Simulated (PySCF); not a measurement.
Gas-phase reaction: BH2F + H → BH3 + F

Method: PySCF energies plus ideal-gas RRHO corrections (1 bar). † marks an energy on the PBE0/def2-TZVP geometry and frequencies; other levels use their own. Open shells (unrestricted): H (multiplicity 2), F (multiplicity 2); the rest are closed-shell singlets. Spin-orbit splitting is ignored; it lowers the true energy and changes the entropy of F. BH2F: computed as isolated molecules; such fragments, hydroxides, amides, oligomers or adducts are transient or little studied in the gas.

ωB97X-V/def2-TZVP† gives ΔH°(298 K) = 267 kJ.

Q: What do M06-2X/def2-TZVP†, HF/def2-TZVP†, PBE/def2-SVP give?

A: M06-2X/def2-TZVP†: 276 kJ; HF/def2-TZVP†: 186 kJ; PBE/def2-SVP: 317 kJ. For scale, ΔH°(298 K) is 267 kJ at this level, 271 kJ at ωB97M-V/def2-TZVP†, and runs from 165 to 354 kJ over the 20 levels computed.
